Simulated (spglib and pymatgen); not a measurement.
```yaml
crystal:
  lattice:
    - [7.20648, 0.00000, 0.00000]
    - [0.00000, 6.92261, 0.00000]
    - [0.00000, 0.00000, 5.45437]
  atoms:
    - { symbol: Tm, position: [0.97430, 0.75000, 0.36296] }
    - { symbol: Tm, position: [0.02570, 0.25000, 0.63704] }
    - { symbol: Tm, position: [0.52570, 0.25000, 0.86296] }
    - { symbol: Tm, position: [0.47430, 0.75000, 0.13704] }
    - { symbol: Si, position: [0.62006, 0.75000, 0.63510] }
    - { symbol: Si, position: [0.37994, 0.25000, 0.36490] }
    - { symbol: Si, position: [0.87994, 0.25000, 0.13510] }
    - { symbol: Si, position: [0.12006, 0.75000, 0.86490] }
    - { symbol: Pt, position: [0.81704, 0.55025, 0.90934] }
    - { symbol: Pt, position: [0.18296, 0.44975, 0.09066] }
    - { symbol: Pt, position: [0.68296, 0.44975, 0.40934] }
    - { symbol: Pt, position: [0.31704, 0.55025, 0.59066] }
    - { symbol: Pt, position: [0.31704, 0.94975, 0.59066] }
    - { symbol: Pt, position: [0.68296, 0.05025, 0.40934] }
    - { symbol: Pt, position: [0.18296, 0.05025, 0.09066] }
    - { symbol: Pt, position: [0.81704, 0.94975, 0.90934] }
```

Q: Write the same structure as an XYZ file.

A: 
```xyz
16
Lattice="7.2065 0.0000 0.0000 0.0000 6.9226 0.0000 0.0000 0.0000 5.4544" Properties=species:S:1:pos:R:3 pbc="T T T"
Tm     7.0213     5.1920     1.9797
Tm     0.1852     1.7307     3.4747
Tm     3.7884     1.7307     4.7069
Tm     3.4180     5.1920     0.7475
Si     4.4684     5.1920     3.4641
Si     2.7380     1.7307     1.9903
Si     6.3413     1.7307     0.7369
Si     0.8652     5.1920     4.7175
Pt     5.8880     3.8092     4.9599
Pt     1.3185     3.1134     0.4945
Pt     4.9217     3.1134     2.2327
Pt     2.2847     3.8092     3.2217
Pt     2.2847     6.5747     3.2217
Pt     4.9217     0.3479     2.2327
Pt     1.3185     0.3479     0.4945
Pt     5.8880     6.5747     4.9599
```

Coordinates from mp-1190240 of the Materials Project (computed, not measured). Analysis: spglib and pymatgen, 0.01 Å.
